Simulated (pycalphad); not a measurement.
Computed with pycalphad from the COST 507 light-alloy database (1999), at 1 atm. These are 1990s assessments: newer ones move some temperatures and phases. Phase fractions are per mole of atoms. Diffusion is slow at the low end, where real alloys seldom reach equilibrium.

Q: Give the equilibrium state of Al-0.6338Cu-0.2873Mg (wt.%) at 152 °C.

A: fcc, fraction 0.990, with 0.04 Cu, 0.09 Mg wt.%; SPHASE, fraction 0.009, with 44.8 Cu, 17.1 Mg wt.%; ALCU_THETA, fraction 0.001, with 54.1 Cu, no Mg wt.%.

Q: Give the equilibrium state of Al-0.6338Cu-0.2873Mg (wt.%) at 77 °C.

A: fcc, fraction 0.989, with <0.01 Cu, 0.05 Mg wt.%; SPHASE, fraction 0.011, with 44.8 Cu, 17.1 Mg wt.%.

Database names, with the compositions (at.%) that they take in these runs: ALCU_THETA: Al 67 Cu 33; SPHASE: Al 50 Cu 25 Mg 25. An entry "none" or "no" means that the model of the phase leaves that element out.
